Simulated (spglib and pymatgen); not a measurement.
Space group Im-3 (No. 204); a = b = c = 7.495 Å, α = β = γ = 90.00°

| atom | site | symmetry | x | y | z |
|---|---|---|---|---|---|
| Eu | 2a | m-3. | 0.0000 | 0.0000 | 0.0000 |
| Fe | 8c | .-3. | 0.2500 | 0.2500 | 0.2500 |
| Cu | 6b | mmm.. | 0.0000 | 0.0000 | 0.5000 |
| O | 24g | m.. | 0.0000 | 0.1665 | 0.3115 |

Question: Which reflections appear in the electron diffraction pattern down [110]?

Answer: one of each Friedel pair, out to 0.80 1/Å (kinematic intensities, thin crystal, no double diffraction; above 0.5 % of the strongest):

| hkl | g (1/Å) | d (Å) | I (%) |
|---|---|---|---|
| 1 -1 0 | 0.189 | 5.300 | 4.8 |
| 2 -2 0 | 0.377 | 2.650 | 100 |
| 2 -2 2 | 0.462 | 2.164 | 8.3 |
| 2 -2 -2 | 0.462 | 2.164 | 8.3 |
| 004 | 0.534 | 1.874 | 97 |
| 3 -3 0 | 0.566 | 1.767 | 0.5 |
| 1 -1 4 | 0.566 | 1.767 | 0.9 |
| 1 -1 -4 | 0.566 | 1.767 | 0.9 |
| 2 -2 4 | 0.654 | 1.530 | 71 |
| 2 -2 -4 | 0.654 | 1.530 | 71 |
| 4 -4 0 | 0.755 | 1.325 | 34 |
| 3 -3 4 | 0.778 | 1.285 | 0.9 |
| 3 -3 -4 | 0.778 | 1.285 | 0.9 |
| 4 -4 2 | 0.801 | 1.249 | 1.1 |
| 4 -4 -2 | 0.801 | 1.249 | 1.1 |
| 006 | 0.801 | 1.249 | 13 |

The structure is the DFT-relaxed one (GGA, GGA+U or r2SCAN) of Materials Project entry mp-1190091. Worked out with spglib and pymatgen to 0.01 Å.
